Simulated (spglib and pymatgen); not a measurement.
Space group Cmcm (No. 63); a = 4.3316 Å, b = 16.4645 Å, c = 4.3472 Å, α = 90.00°, β = 90.00°, γ = 90.00°

```csv
atom,site,symmetry,x,y,z
Pr,4c,m2m,0.0000,0.1058,0.7500
Fe,4c,m2m,0.0000,0.6871,0.2500
Ge,4c,m2m,0.0000,0.5461,0.2500
Ge,4c,m2m,0.0000,0.2517,0.2500
```

**Question.** Generate every atomic position in the conventional cell.

**Answer.** 16 atoms, in fractional coordinates:

```json
[
 {"atom": "Pr", "x": "0.0000", "y": "0.1058", "z": "0.7500"},
 {"atom": "Pr", "x": "0.0000", "y": "0.8942", "z": "0.2500"},
 {"atom": "Pr", "x": "0.5000", "y": "0.3942", "z": "0.2500"},
 {"atom": "Pr", "x": "0.5000", "y": "0.6058", "z": "0.7500"},
 {"atom": "Fe", "x": "0.0000", "y": "0.3129", "z": "0.7500"},
 {"atom": "Fe", "x": "0.0000", "y": "0.6871", "z": "0.2500"},
 {"atom": "Fe", "x": "0.5000", "y": "0.1871", "z": "0.2500"},
 {"atom": "Fe", "x": "0.5000", "y": "0.8129", "z": "0.7500"},
 {"atom": "Ge", "x": "0.0000", "y": "0.4539", "z": "0.7500"},
 {"atom": "Ge", "x": "0.0000", "y": "0.5461", "z": "0.2500"},
 {"atom": "Ge", "x": "0.5000", "y": "0.0461", "z": "0.2500"},
 {"atom": "Ge", "x": "0.5000", "y": "0.9539", "z": "0.7500"},
 {"atom": "Ge", "x": "0.0000", "y": "0.2517", "z": "0.2500"},
 {"atom": "Ge", "x": "0.0000", "y": "0.7483", "z": "0.7500"},
 {"atom": "Ge", "x": "0.5000", "y": "0.2483", "z": "0.7500"},
 {"atom": "Ge", "x": "0.5000", "y": "0.7517", "z": "0.2500"}
]
```

Structure: Materials Project mp-978101, relaxed with DFT. Worked out with spglib and pymatgen to 0.01 Å.
